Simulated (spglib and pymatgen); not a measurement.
Space group P-1 (No. 2); a = 6.829 Å, b = 7.675 Å, c = 8.052 Å, α = 113.61°, β = 110.10°, γ = 95.21°

```
atom  site  symmetry       x       y       z
----  ----  --------  ------  ------  ------
Cd      2i         1  0.4276  0.2358  0.1253
H       2i         1  0.8677  0.4346  0.0964
H       2i         1  0.3600  0.0764  0.5657
H       2i         1  0.1040  0.2467  0.3754
H       2i         1  0.3800  0.6601  0.4475
H       2i         1  0.2011  0.7287  0.5295
H       2i         1  0.0207  0.1953  0.8078
P       2i         1  0.8891  0.2405  0.0326
P       2i         1  0.3085  0.2522  0.6608
O       2i         1  0.2494  0.2469  0.8258
O       2i         1  0.6925  0.1174  0.0236
O       2i         1  0.1092  0.2453  0.1760
O       2i         1  0.1256  0.8314  0.1848
O       2i         1  0.6446  0.2657  0.4317
O       2i         1  0.5046  0.5776  0.2770
O       2i         1  0.0898  0.2484  0.4984
```

Question: Which reflections appear in the electron diffraction pattern down [001]?

Answer: one of each Friedel pair, out to 0.61 1/Å (kinematic intensities, thin crystal, no double diffraction; above 0.5 % of the strongest):

```tsv
hkl	g (1/Å)	d (Å)	I (%)
100	0.162	6.184	3.8
1 -1 0	0.188	5.327	8.4
110	0.246	4.063	2.1
020	0.295	3.390	100
2 -1 0	0.318	3.146	16
120	0.372	2.687	0.5
2 -2 0	0.375	2.663	0.9
210	0.389	2.568	3.4
1 -3 0	0.429	2.332	9.5
030	0.442	2.260	3.3
3 -1 0	0.468	2.136	3.5
2 -3 0	0.474	2.111	2.2
130	0.510	1.962	4.9
040	0.590	1.695	22
2 -4 0	0.593	1.687	3.5
230	0.613	1.630	2.8
```

The structure is the DFT-relaxed one (GGA, GGA+U or r2SCAN) of Materials Project entry mp-24407. Analysis: spglib and pymatgen, 0.01 Å.
